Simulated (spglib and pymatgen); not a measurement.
Simulated powder pattern, Fe Kα, λ = 1.93735 Å (kinematic, ideal powder, no thermal factors, no anomalous dispersion; the 14 strongest lines at most, above 1 %, up to 2θ = 90°):

```csv
2θ (°),I/Imax (%)
26.50,41
28.77,100
29.52,33
33.36,73
35.42,40
36.46,60
37.28,87
38.72,46
38.98,42
39.54,36
39.66,62
61.92,35
63.86,41
68.61,47
```

Question: Pick the candidate that matches the pattern.
(A) RbGeBr3, Pna2₁ (No. 33), a = 8.2669 Å, b = 7.6283 Å, c = 11.3034 Å, α = β = γ = 90.00°
(B) Rb3MnBr5, I4/mcm (No. 140), a = b = 9.2576 Å, c = 15.1998 Å, α = β = γ = 90.00°
(C) RbFeBr4, Pnma (No. 62), a = 11.9343 Å, b = 7.5317 Å, c = 9.8644 Å, α = β = γ = 90.00°
(D) Rb4Fe2S5, P-1 (No. 2), a = 7.5081 Å, b = 8.4627 Å, c = 10.3740 Å, α = 77.81°, β = 84.29°, γ = 80.41°

Answer: C, RbFeBr4, Pnma (No. 62), a = 11.9343 Å, b = 7.5317 Å, c = 9.8644 Å, α = β = γ = 90.00°

Other candidates: Rb4Fe2S5, DFT-relaxed, Materials Project mp-1191800; Rb3MnBr5, DFT-relaxed, Materials Project mp-1209364; RbGeBr3, DFT-relaxed, Materials Project mp-28558.

Structure: Materials Project mp-1209606, relaxed with DFT. Worked out with spglib and pymatgen to 0.01 Å.
